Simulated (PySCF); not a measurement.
Gas-phase reaction: 3 SiBr4 + SiH4 ⇌ 4 SiHBr3

Method: PySCF energies plus ideal-gas RRHO corrections (1 bar). 'Table' is the NASA 1993 thermochemical table (part measured, part estimated). † marks an energy on the PBE0/def2-TZVP geometry and frequencies. MP2 freezes the core. All species are closed-shell singlets. Br: all electrons, no relativistic terms. For this reaction the table lies outside the span of B3LYP, M06-2X, MP2, PBE0, r2SCAN, ωB97M-V, ωB97X-V in their largest bases here; which side is off was not settled. MP2 isn't extrapolated to the basis-set limit. The table's entry may be an old estimate for SiBr4, SiHBr3 (not checked at source).

PBE0/def2-SVP† gives ΔH°(298 K) = -18.4 kJ.

**Question.** What does MP2/def2-TZVPP† give, and where does the table lie?

**Answer.** MP2/def2-TZVPP†: -6.2 kJ. Table: 0.4 kJ.
